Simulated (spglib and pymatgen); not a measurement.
## Gd$_{2}$Ti$_{2}$O$_{7}$: a form to analyse

This cell was written in a non-standard basis with a shifted origin.

```cif
data_Gd4O14Ti4
_chemical_formula_sum 'Gd4 O14 Ti4'
_space_group_name_H-M_alt 'P 1'
_space_group_IT_number 1
_cell_length_a 10.18682
_cell_length_b 12.47626
_cell_length_c 7.20317
_cell_angle_alpha 150.000
_cell_angle_beta 135.000
_cell_angle_gamma 65.905
loop_
_space_group_symop_operation_xyz
  'x, y, z'
loop_
_atom_site_label
_atom_site_type_symbol
_atom_site_fract_x
_atom_site_fract_y
_atom_site_fract_z
_atom_site_occupancy
Gd1 Gd 0.96550 0.37757 0.09791 1
Gd2 Gd 0.96550 0.37757 0.59791 1
Gd3 Gd 0.96550 0.87757 0.59791 1
Gd4 Gd 0.46550 0.87757 0.09791 1
O1 O 0.79337 0.03331 0.15939 1
O2 O 0.13763 0.72183 0.03643 1
O3 O 0.79337 0.62757 0.75365 1
O4 O 0.38763 0.22183 0.53643 1
O5 O 0.38763 0.62757 0.94217 1
O6 O 0.13763 0.12757 0.84791 1
O7 O 0.54337 0.53331 0.65939 1
O8 O 0.79337 0.62757 0.34791 1
O9 O 0.54337 0.12757 0.84791 1
O10 O 0.84050 0.12757 0.84791 1
O11 O 0.09050 0.62757 0.34791 1
O12 O 0.13763 0.12757 0.44217 1
O13 O 0.38763 0.62757 0.34791 1
O14 O 0.54337 0.12757 0.25365 1
Ti1 Ti 0.46550 0.37757 0.09791 1
Ti2 Ti 0.46550 0.87757 0.59791 1
Ti3 Ti 0.96550 0.87757 0.09791 1
Ti4 Ti 0.46550 0.37757 0.59791 1
```

Q: Find the space group, the conventional cell and the occupied Wyckoff positions.

A: Cubic, point group m-3m, Pearson symbol cF88; the primitive cell holds 22 atoms. Sites, in one of the equivalent choices of origin:

Space group Fd-3m, origin choice 1 (No. 227); a = b = c = 10.1868 Å, α = β = γ = 90.00°

```json
[
 {"atom": "Gd", "site": "16c", "symmetry": ".-3m", "x": "0.1250", "y": "0.1250", "z": "0.1250"},
 {"atom": "Ti", "site": "16d", "symmetry": ".-3m", "x": "0.6250", "y": "0.6250", "z": "0.6250"},
 {"atom": "O", "site": "8a", "symmetry": "-43m", "x": "0.0000", "y": "0.0000", "z": "0.0000"},
 {"atom": "O", "site": "48f", "symmetry": "2.mm", "x": "0.0000", "y": "0.0000", "z": "0.2971"}
]
```

Coordinates from mp-5302 of the Materials Project (computed, not measured). (spglib and pymatgen; tolerance 0.01 Å.)
